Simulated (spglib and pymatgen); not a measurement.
La$_{2}$InRh$_{2}$ in P4/mbm

```cif
data_In2La4Rh4
_chemical_formula_sum 'La4 In2 Rh4'
_space_group_name_H-M_alt 'P4/mbm'
_space_group_IT_number 127
_space_group_name_Hall '-P 4 2ab'
_cell_length_a 7.68141
_cell_length_b 7.68141
_cell_length_c 3.96905
_cell_angle_alpha 90.000
_cell_angle_beta 90.000
_cell_angle_gamma 90.000
loop_
_atom_site_label
_atom_site_type_symbol
_atom_site_symmetry_multiplicity
_atom_site_Wyckoff_symbol
_atom_site_fract_x
_atom_site_fract_y
_atom_site_fract_z
_atom_site_occupancy
La1 La 4 h 0.17142 0.32858 0.50000 1
In1 In 2 a 0.00000 0.00000 0.00000 1
Rh1 Rh 4 g 0.36535 0.13465 0.00000 1
```

Problem. Do the factor-group analysis of the Γ-point phonons.

Solution. Point group 4/mmm, 10 atoms in the primitive cell, 30 modes. Γ = 2A1g + 2A2g + 2B1g + 2B2g + 2Eg + A1u + 3A2u + 2B1u + 6Eu. Acoustic: A2u + Eu. IR active: 2A2u + 5Eu. Raman active: 2A1g + 2B1g + 2B2g + 2Eg. Silent: 2A2g + A1u + 2B1u. (Labels as in phonopy's character tables, standard setting.)

The structure is the DFT-relaxed one (GGA, GGA+U or r2SCAN) of Materials Project entry mp-20907. Analysis: spglib and pymatgen, 0.01 Å.
